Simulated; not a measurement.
# Co(0001): modes of surface species, part 2 of 3

Aim: bond lengths and vibrational modes of species bound on Co(0001).

DFT PBE, scalar-relativistic, plane waves, PAW; PAW set soft_1.

So far. Step 2 (Relaxation of the host): The forces vanish by symmetry. Step 3 (Letting the atoms settle: F at the hcp hollow site, 1 …): The largest force component left on a free atom is 2.4 meV/Å.

### Step 4. Force constants among chosen sites: F at the hcp hollow site, 1 monolayer

Only 2 sites are displaced (1 Co and 1 F), with their periodic images, and all others stay at rest. This gives the modes that are localised on these sites for less work than the whole matrix.

Input file input.yaml:

```yaml
crystal:
  lattice:
    - [2.4925218832, 0.0, 0.0]
    - [1.2462609416, 2.1585872703, 0.0]
    - [0.0, 0.0, 38.2202860961]
  atoms:
    - { symbol: Co, position: [0.6666666667, 0.6666666667, 0.1956439337], spin: 1.97 }
    - { symbol: Co, position: [0.0, 0.0, 0.2484678828], spin: 1.95 }
    - { symbol: Co, position: [0.6666666667, 0.6666666667, 0.3022183346], spin: 1.9 }
    - { symbol: Co, position: [0.0, 0.0, 0.3547083767], spin: 2.31 }
    - { symbol: F, position: [0.6666666667, 0.6666666667, 0.3906820016], spin: 0.22 }
  periodic: [true, true, false]
kpoints:
  mp_grid: { grid: [12, 12, 1] }
hamiltonian:
  xc: pbe
  pseudopotentials: { kind: paw, paw: { folder: soft_1 } }
scf:
  occupations: { method: gaussian, width: 0.1 }
output:
  eigenvalues: true
magnetization:
  spin_polarized: true
phonons:
  method: fd
  supercell: [1, 1, 1]
  displaced_sites: [3, 4]
  rigid_motions: translations
```

Started as:

```bash
> dft run input.yaml --threads 8 --pin off --max-ram 20480MiB --backend cpu --events-out ev --progress --plain --runs-dir out
```

Numbers of over 12 decimals in the logs are rounded to 6 here.

The log of the run:

```text
[...]
Crystal: 5 atoms, lattice volume = 205.638 Å³
Basis set: ecut = 420 eV, 3901 PW (Γ), exchange–correlation on 36×36×512 points (8 copies of the dense FFT grid, shifted against one another)
Bands: 51, of which v1, the nominal top of the filled ones, is band 38 counted from 1 (37 counted from 0)
Symmetry: 6 space group operations
[...]
k-points: 19 of 144 (time reversal used)
[...]
Starting moments: Σ|m| = 8.35 μB on 5 of 5 sites
[...]
SCF 1 converged in 14 iterations: F = -21311.347370 eV  dr2 = 5.09e-8
[...]
a single point of the input's cell can leave the moments in the input for a lower state (scf.lower_state_search): this run first made a single point of its cell. This run's own SCFs start from the density of the state that the single point found, with the moments in the input. The single point stayed on the moments in the input.
[...]
Stability of the state it starts from, as read at its close in the collinear treatment: not read negative (Ritz values of 1 − χ₀K, real part plus size of imaginary part, from 0.73 to 0.89, by its mixing steps under the symmetry group of the SCF that read it); its run was given moments
[...]
SCF iter   1: F=—  HF=-21311.347317 eV  |F-HF|=—  |Δ(HF+E_count)|=         —  Δρ=2.06e-6 (↑2.06e-6 ↓1.51e-6)  dr2=2.70e-8  dr2_m=1.65e-9  M=7.397 μB ∫|m|=8.027 μB  β_m=0.65  ethr=2.02e-6  ⟨swp⟩=4.9  Hψ=21585  notcnv=0
eigensolver tolerance schedule: the retry pair's looser diagonalisation over-reported the residual by 56098.87 of it (diagonalisation noise at an unbounded share of the residual, at the tolerance the schedule requests for it); recorded, not acted on — ethr = c·dr2/N_el stays at c = 1.0e-1
[...]
SCF iter   2: F=—  HF=-21311.347370 eV  |F-HF|=—  |Δ(HF+E_count)|=   5.31e-5  Δρ=3.58e-6 (↑3.58e-6 ↓2.27e-6)  dr2=6.97e-8  dr2_m=1.44e-9  M=7.397 μB ∫|m|=8.027 μB  β_m=0.30  ethr=3.59e-11  ⟨swp⟩=7.8  Hψ=8914  notcnv=0
[...]
SCF iter  10: F=-21311.347370 eV  HF=-21311.347370 eV  |F-HF|=2.91e-10  |Δ(HF+E_count)|=  2.62e-10  Δρ=2.13e-8 (↑2.13e-8 ↓1.81e-8)  dr2=2.73e-12  dr2_m=4.31e-14  M=7.397 μB ∫|m|=8.027 μB  ethr=1.00e-12  ⟨swp⟩=10.4  Hψ=9912  notcnv=0
SCF 2 converged in 10 iterations: F = -21311.347370 eV  dr2 = 2.73e-12
Symmetry: 2 space group operations
k-points: 43 of 144 (time reversal used)
[...]
SCF iter  13: F=-21311.347340 eV  HF=-21311.347340 eV  |F-HF|=2.33e-10  |Δ(HF+E_count)|=  7.39e-10  Δρ=4.43e-8 (↑4.43e-8 ↓3.50e-8)  dr2=5.96e-12  dr2_m=1.54e-12  M=7.397 μB ∫|m|=8.027 μB  ethr=1.00e-12  ⟨swp⟩=8.9  Hψ=28976  notcnv=0
SCF 3 converged in 13 iterations: F = -21311.347340 eV  dr2 = 5.96e-12
[...]
SCF iter   7: F=-21311.347334 eV  HF=-21311.347334 eV  |F-HF|=5.82e-11  |Δ(HF+E_count)|=  3.49e-10  Δρ=2.56e-8 (↑2.45e-8 ↓2.56e-8)  dr2=9.05e-13  dr2_m=8.43e-13  M=7.397 μB ∫|m|=8.026 μB  ethr=1.00e-12  ⟨swp⟩=8.4  Hψ=27324  notcnv=0
SCF 4 converged in 7 iterations: F = -21311.347334 eV  dr2 = 9.05e-13
[...]
SCF iter  15: F=-21311.347347 eV  HF=-21311.347347 eV  |F-HF|=1.75e-10  |Δ(HF+E_count)|=  2.26e-10  Δρ=1.17e-8 (↑1.02e-8 ↓1.17e-8)  dr2=2.01e-12  dr2_m=6.43e-14  M=7.397 μB ∫|m|=8.027 μB  ethr=1.00e-12  ⟨swp⟩=8.0  Hψ=23782  notcnv=0
SCF 5 converged in 15 iterations: F = -21311.347347 eV  dr2 = 2.01e-12
[...]
SCF iter   5: F=-21311.347345 eV  HF=-21311.347345 eV  |F-HF|=3.64e-12  |Δ(HF+E_count)|=  3.64e-12  Δρ=2.34e-8 (↑2.19e-8 ↓2.34e-8)  dr2=1.42e-12  dr2_m=6.22e-13  M=7.397 μB ∫|m|=8.027 μB  ethr=1.00e-12  ⟨swp⟩=8.3  Hψ=26722  notcnv=0
SCF 6 converged in 5 iterations: F = -21311.347345 eV  dr2 = 1.42e-12
SCF converged after 10 iterations
Magnetization: 7.3971 μB (41.1985 up, 33.8015 down)
Absolute magnetization: 8.0336 μB (∫|ρ↑−ρ↓|, with the PAW one-centre terms)
[...]
Per-site moments (μB) at R_I (Å): [(1.792907, 1.022720), (1.768542, 1.022720), (1.730820, 1.018438), (2.099524, 0.820999), (0.200565, 0.820999)]
Free energy (F): -21311.347370 eV
[...]
Internal energy: -21311.331975 eV  (E = F + TS)
E sigma→0 (E₀):  -21311.339672 eV
Entropy (-TS):   -0.015395 eV (-3.079 meV/atom)
Fermi energy:    -6.081935 eV
[...]
--- Forces (eV/Å), atoms counted from 1 ---
  atom   1  Co    -0.00000000     0.00000000     0.44244813
  atom   2  Co     0.00000000     0.00000000    -0.44474543
  atom   3  Co     0.00000000    -0.00000000    -0.00076835
  atom   4  Co    -0.00000000     0.00000000     0.00235491
  atom   5  F      0.00000000    -0.00000000     0.00071067
  max |Σ_I F_I| component: 6.54e-8 eV/Å
--- Band table (eV; the first three rows and the last of 38) ---
  k-point 0 ↑: bands = [... 34 lower, -8.4902, -7.9191, -7.9191, -7.7084, -7.7084, -7.3665, -7.3665, -7.1152, ... 9 higher]
  k-point 1 ↑: bands = [... 34 lower, -8.3917, -7.9866, -7.9388, -7.7865, -7.6913, -7.5292, -7.3673, -7.1029, ... 9 higher]
  k-point 2 ↑: bands = [... 34 lower, -8.1983, -8.1459, -7.9414, -7.9075, -7.6414, -7.4971, -7.3547, -7.0756, ... 9 higher]
  k-point 18 ↓: bands = [... 34 lower, -5.5847, -5.3738, -5.2603, -5.2397, -5.1765, -4.9562, -0.3489, -0.1607, ... 9 higher]
  ° read free of the cell's end (the report's vacuum.weakly_bound_levels)
--- Phonons: 4 displaced members + reference (amplitude 0.0025 Å, Σ member SCF iterations 40) ---
  symmetry images taken by strict's conditions (phonons.symmetry_images: auto; settled by no image being taken that strict refuses)
  force constants formed among 2 of 5 sites (Co 3, F 4); the other 3 at rest. The modes move the named sites alone.
  the frequencies, the zero-point energy and the sums are of the block with the acoustic sum rule laid on its rows. Row sums over every site: 4.8e-5 eV/Å² at the most
  transpose residual: 9.5e-5 eV/Å²
  largest component of a force at the reference: 2.4e-3 eV/Å on a named site, 4.4e-1 eV/Å on a site at rest
  frequencies among the named sites at Γ of the cell (cm⁻¹): 78.10 78.10 148.06 279.49 279.49 533.16
  unstable modes among the named sites: 0
  frequencies as built, with no sum rule (cm⁻¹): 78.10 78.10 148.06 279.49 279.49 533.16
  zero-point energy: 0.086566 eV/cell   skipped modes (ω ≤ 0): 0
  not written: the harmonic force-constant file, the file of eigenvectors (these modes' are written with the force constants), the density of states and the dispersion, which are of every site
```

Wall time 1.8 min (8 threads of Arm Neoverse N1, shared host); peak memory 1.2 GiB; 14 min of CPU time.

Reading the cycles: dr2 is the Hartree energy of the density residual (eV), the measure of convergence; HF is the Harris–Foulkes estimate of the energy, which meets the free energy F at convergence.

The other atoms of the cell are at rest; shares are of the kinetic energy, a minus sign marks an imaginary mode, and where like sites share a mode the one named is one choice of several. Modes of the displaced sites:

```csv
mode,frequency (cm⁻¹),share of Co (%),share of F (%),site with the largest share,its share (%)
1,78.1,71,29,Co4,71
2,78.1,71,29,Co4,71
3,148.1,73,27,Co4,73
4,279.5,29,71,F5,71
5,279.5,29,71,F5,71
6,533.2,27,73,F5,73
```

The highest mode of the block lies at 533.2 cm⁻¹; the acoustic sum rule moved it by 0.0 cm⁻¹.

### Step 5. Letting the atoms settle: F at the hcp hollow site, 0.5 monolayer

The slab carries F at the hcp hollow site, 0.5 monolayer. The typed slab is scaled evenly to the volume of the relaxed bulk, at the typed c/a. The lowest layers are held, and the other atoms relax. The program lengthens the typed cell of 22.2 Å along the normal to 38.2 Å, as its cut-off of the electrostatics needs, and moves no atom.

System of this step: F at the hcp hollow site, 0.5 monolayer on Co(0001). The cell holds 9 atoms: 8 Co and 1 F. Its edges and angles: a = 4.985 Å, b = 2.493 Å, c = 38.220 Å, α = 90.0°, β = 90.0°, γ = 60.0°. It derives from Co. Vacuum lies along c.

Input file input.yaml:

```yaml
crystal:
  lattice:
    - [4.9850478066, 0.0, 0.0]
    - [1.2462619517, 2.1585855208, 0.0]
    - [0.0, 0.0, 22.165277285]
  atoms:
    - { symbol: Co, position: [0.833333, 0.666667, 0.337355], spin: 1.6 }
    - { symbol: Co, position: [0.333333, 0.666667, 0.337355], spin: 1.6 }
    - { symbol: Co, position: [0.0, 0.0, 0.428441], spin: 1.6 }
    - { symbol: Co, position: [0.5, 0.0, 0.428441], spin: 1.6 }
    - { symbol: Co, position: [0.833333, 0.666667, 0.519527], spin: 1.6 }
    - { symbol: Co, position: [0.333333, 0.666667, 0.519527], spin: 1.6 }
    - { symbol: Co, position: [0.0, 0.0, 0.610613], spin: 1.6 }
    - { symbol: Co, position: [0.5, 0.0, 0.610613], spin: 1.6 }
    - { symbol: F, position: [0.333333, 0.666667, 0.662645] }
  periodic: [true, true, false]
kpoints:
  mp_grid: { grid: [6, 12, 1] }
hamiltonian:
  xc: pbe
  pseudopotentials: { kind: paw, paw: { folder: soft_1 } }
scf:
  occupations: { method: gaussian, width: 0.1 }
output:
  forces: true
  eigenvalues: true
  populations: true
magnetization:
  spin_polarized: true
relax:
  adjacent_minimum: "off"
  f_tol: 0.003
  max_steps: 120
  constraints: [{ sites: [0, 1, 2, 3] }]
```

The log of the run:

```text
[...]
--- Löwdin populations: 9 sites ---
  site symbol       q [e]    m [muB]
     0     Co     16.7861     1.7923
     1     Co     16.7834     1.8054
     2     Co     16.7737     1.7720
     3     Co     16.7797     1.7691
     4     Co     16.7755     1.6900
     5     Co     16.7671     1.7998
     6     Co     16.5825     1.8844
     7     Co     16.4652     1.9558
     8      F      7.5504     0.1489
  spilling = 0.012143 (of n_electrons = 143.000000)
[key lines of the parts left out:]
SCF converged after 9 iterations
Magnetization: 14.1027 μB (78.5514 up, 64.4486 down)
Free energy (F): -41814.929283 eV
Fermi energy:    -5.508515 eV
```

The job ended after 8.8 min (8 threads; peak memory 2.6 GiB).

The steps of the relaxation:

```csv
step,energy less that of the first step (eV),largest force component (eV/Å)
1,0.0000,4.4068
2,-0.3608,2.7088
3,-0.6282,0.2563
4,-0.6026,0.5199
5,-0.6350,0.0249
6,-0.6352,0.0052
7,-0.6352,0.0017
```

Relaxation step 4 was tried and not accepted.

Forces are held to the 2 operations that the run works with; a distortion that breaks them can't arise in this run.

The atoms that moved most (Å):

```csv
atom,dx,dy,dz,length
F9,-0.086,0.050,0.257,0.275
Co8,0.052,-0.030,0.036,0.070
Co7,-0.025,0.014,-0.043,0.052
Co6,0.011,-0.006,0.045,0.046
Co5,0.003,-0.002,0.040,0.040
```

The largest force component left on a free atom is 1.7 meV/Å.

### Step 6. Modes of the chosen sites: F at the hcp hollow site, 0.5 monolayer

Only 3 sites are displaced (2 Co and 1 F), with their periodic images, and all others stay at rest. This gives the modes that are localised on these sites for less work than the whole matrix.

Input file input.yaml:

```yaml
crystal:
  lattice:
    - [4.9850447764, -1.7495e-06, 0.0]
    - [1.2462604366, 2.1585863956, 0.0]
    - [0.0, 0.0, 38.2202860961]
  atoms:
    - { symbol: Co, position: [0.833333, 0.666667, 0.1956439337], spin: 1.97 }
    - { symbol: Co, position: [0.333333, 0.666667, 0.1956439337], spin: 1.99 }
    - { symbol: Co, position: [0.0, 0.0, 0.2484678828], spin: 1.95 }
    - { symbol: Co, position: [0.5, 0.0, 0.2484678828], spin: 1.95 }
    - { symbol: Co, position: [0.834248745, 0.665751255, 0.3023326438], spin: 1.86 }
    - { symbol: Co, position: [0.3362007279, 0.6637992721, 0.3024606975], spin: 1.98 }
    - { symbol: Co, position: [-0.0066262482, 0.0066262482, 0.3529942509], spin: 2.03 }
    - { symbol: Co, position: [0.5139431814, -0.0139431814, 0.3550597972], spin: 2.13 }
    - { symbol: F, position: [0.3103967248, 0.6896032752, 0.3910062522], spin: 0.15 }
  periodic: [true, true, false]
kpoints:
  mp_grid: { grid: [6, 12, 1] }
hamiltonian:
  xc: pbe
  pseudopotentials: { kind: paw, paw: { folder: soft_1 } }
scf:
  occupations: { method: gaussian, width: 0.1 }
output:
  eigenvalues: true
magnetization:
  spin_polarized: true
phonons:
  method: fd
  supercell: [1, 1, 1]
  displaced_sites: [6, 7, 8]
  rigid_motions: translations
```

The log of the run:

```text
[...]
Crystal: 9 atoms, lattice volume = 411.275 Å³
Basis set: ecut = 420 eV, 7969 PW (Γ), exchange–correlation on 72×36×512 points (8 copies of the dense FFT grid, shifted against one another)
Bands: 96, of which v1, the nominal top of the filled ones, is band 72 counted from 1 (71 counted from 0)
Symmetry: 2 space group operations
[...]
k-points: 25 of 72 (time reversal used)
[...]
force constants formed among 3 of 9 sites (Co 6, Co 7, F 8); the other 6 at rest. The modes move the named sites alone.
[...]
transpose residual: 1.1e-4 eV/Å²
[...]
unstable modes among the named sites: 0
  frequencies as built, with no sum rule (cm⁻¹): 80.28 82.73 150.22 175.69 177.74 220.34 245.67 268.73 457.39
  zero-point energy: 0.115229 eV/cell   skipped modes (ω ≤ 0): 0
[...]
[key lines of the parts left out:]
SCF converged after 10 iterations
Magnetization: 14.1027 μB (78.5514 up, 64.4486 down)
Free energy (F): -41814.929283 eV
Fermi energy:    -5.508516 eV
```

Run time: 17 min. Hardware: 8 threads; peak memory 3.7 GiB; 2.2 h of CPU time.

The other atoms of the cell are at rest; shares are of the kinetic energy, a minus sign marks an imaginary mode, and where like sites share a mode the one named is one choice of several. Modes of the displaced sites:

```csv
mode,frequency (cm⁻¹),share of Co (%),share of F (%),site with the largest share,its share (%)
1,80.3,78,22,Co8,50
2,82.7,82,18,Co7,42
3,150.2,83,17,Co8,82
4,175.7,83,17,Co7,70
5,177.7,84,16,Co7,83
6,220.3,39,61,F9,61
7,245.7,53,47,F9,47
8,268.7,70,30,Co7,48
9,457.4,28,72,F9,72
```

The highest mode of the block lies at 457.4 cm⁻¹; the acoustic sum rule moved it by 0.0 cm⁻¹.

### Step 7. Relaxation in the fixed cell: F at the hcp hollow site, 0.25 monolayer

The slab carries F at the hcp hollow site, 0.25 monolayer. The typed slab is scaled evenly to the volume of the relaxed bulk, at the typed c/a. The lowest layers are held, and the other atoms relax. The program lengthens the typed cell of 22.2 Å along the normal to 38.2 Å, as its cut-off of the electrostatics needs, and moves no atom.

System of this step: F at the hcp hollow site, 0.25 monolayer on Co(0001). The cell holds 17 atoms: 16 Co and 1 F. Cell: a = 4.985 Å, b = 4.985 Å, c = 38.220 Å, α = 90.0°, β = 90.0°, γ = 60.0°. It derives from Co. Vacuum lies along c.

Input file input.yaml:

```yaml
crystal:
  lattice:
    - [4.9850478066, 0.0, 0.0]
    - [2.4925239033, 4.3171810118, 0.0]
    - [0.0, 0.0, 22.165277285]
  atoms:
    - { symbol: Co, position: [0.833333, 0.333333, 0.337355], spin: 1.6 }
    - { symbol: Co, position: [0.333333, 0.333333, 0.337355], spin: 1.6 }
    - { symbol: Co, position: [0.833333, 0.833333, 0.337355], spin: 1.6 }
    - { symbol: Co, position: [0.333333, 0.833333, 0.337355], spin: 1.6 }
    - { symbol: Co, position: [0.0, 0.0, 0.428441], spin: 1.6 }
    - { symbol: Co, position: [0.5, 0.0, 0.428441], spin: 1.6 }
    - { symbol: Co, position: [0.0, 0.5, 0.428441], spin: 1.6 }
    - { symbol: Co, position: [0.5, 0.5, 0.428441], spin: 1.6 }
    - { symbol: Co, position: [0.833333, 0.333333, 0.519527], spin: 1.6 }
    - { symbol: Co, position: [0.333333, 0.333333, 0.519527], spin: 1.6 }
    - { symbol: Co, position: [0.833333, 0.833333, 0.519527], spin: 1.6 }
    - { symbol: Co, position: [0.333333, 0.833333, 0.519527], spin: 1.6 }
    - { symbol: Co, position: [0.0, 0.0, 0.610613], spin: 1.6 }
    - { symbol: Co, position: [0.5, 0.0, 0.610613], spin: 1.6 }
    - { symbol: Co, position: [0.0, 0.5, 0.610613], spin: 1.6 }
    - { symbol: Co, position: [0.5, 0.5, 0.610613], spin: 1.6 }
    - { symbol: F, position: [0.333333, 0.333333, 0.662645] }
  periodic: [true, true, false]
kpoints:
  mp_grid: { grid: [6, 6, 1] }
hamiltonian:
  xc: pbe
  pseudopotentials: { kind: paw, paw: { folder: soft_1 } }
scf:
  occupations: { method: gaussian, width: 0.1 }
output:
  forces: true
  eigenvalues: true
  populations: true
magnetization:
  spin_polarized: true
relax:
  adjacent_minimum: "off"
  f_tol: 0.003
  max_steps: 120
  constraints: [{ sites: [0, 1, 2, 3, 4, 5, 6, 7] }]
```

The log of the run:

```text
[...]
Crystal: 17 atoms, lattice volume = 822.552 Å³
Basis set: ecut = 420 eV, 16105 PW (Γ), exchange–correlation on 72×72×512 points (8 copies of the dense FFT grid, shifted against one another)
Bands: 183, of which v1, the nominal top of the filled ones, is band 140 counted from 1 (139 counted from 0)
Symmetry: 6 space group operations
[...]
1     Co     16.7762     1.8108
     2     Co     16.7848     1.8094
     3     Co     16.7848     1.8094
     4     Co     16.7735     1.7779
     5     Co     16.7791     1.7716
     6     Co     16.7791     1.7716
     7     Co     16.7791     1.7716
[...]
13     Co     16.6199     1.8496
    14     Co     16.6199     1.8496
    15     Co     16.6199     1.8496
    16      F      7.5716     0.1280
  spilling = 0.012466 (of n_electrons = 279.000000)
[key lines of the parts left out:]
SCF converged after 10 iterations
Magnetization: 27.8450 μB (153.4225 up, 125.5775 down)
Free energy (F): -82821.438839 eV
Fermi energy:    -5.207283 eV
```

The job ended after 9.2 min (8 threads; peak memory 5.7 GiB; 71 min of CPU time).

(Part 2 of 3 ends here.)

[Logs are printed without paths, hosts, clocks, repeated set-up lines and the standing remarks that a program may print on its own settings, such as how far it seeks lower states.]

[Hosts, paths, dates, database ids (printed as entryN), source tags and the programs' standing remarks are cut or masked in the printed files.]
